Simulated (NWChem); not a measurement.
System: CH$_{2}$GaNO; SMILES O=C=[N][GaH2]

```xyz
6

Ga     0.0556    -1.1321     0.0000
H      1.6042    -1.3752     0.0000
H     -1.1238    -2.1561     0.0000
N     -0.4938     0.6446     0.0000
C     -0.0917     1.7877     0.0000
O      0.2255     2.9237     0.0000
```
Atoms are numbered in this order, from 1.

All runs: NWChem. Structure relaxed at the B3LYP/6-31G* (spherical d) level.

For level B3LYP/def2-SVP:

| Item | Result |
|---|---|
| highest occupied level (eV) | -7.93 |
| orbital gap (eV) | 5.77 |
| dipole (D) | 2.69 |

Q: What are these values for level OLYP/def2-SVP?

A: highest occupied level (eV): -6.69
orbital gap (eV): 4.28
dipole (D): 2.51
